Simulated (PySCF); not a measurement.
Isomers of C3H4O. Gas-phase values, no solvent. One relaxed conformer stands for each flexible species; it need not be the lowest. Strings in code marks are SMILES.

These are PySCF 2.14.0 with PBE-D3(BJ)/def2-TZVP // M06-2X/def2-TZVP values and carry that method's errors. All candidates: neutral, multiplicity 1. Delta-SCF ions had no search for a lower state. Excitations are Tamm–Dancoff values on a coarser integration grid. The basis has no diffuse functions, so Rydberg states are missing or too high.

| Property | Value |
|---|---|
| HOMO–LUMO gap | 3.43 eV |
| S1 excitation (TDA) | 3.69 eV |
| vertical ionisation energy (Delta-SCF) | 9.23 eV |

**Question.** Say which member has these values.
A) `C=C1CO1`
B) `O=C1CC1`
C) `C=CC=O` (C–C–C–O torsion 180°)
D) `C#COC`

**Answer.** B, `O=C1CC1`. The others give `C=C1CO1`: 5.52 eV, 6.32 eV, 9.35 eV; `C=CC=O` (C–C–C–O torsion 180°): 3.05 eV, 3.25 eV, 9.78 eV; `C#COC`: 5.99 eV, 6.12 eV, 9.35 eV
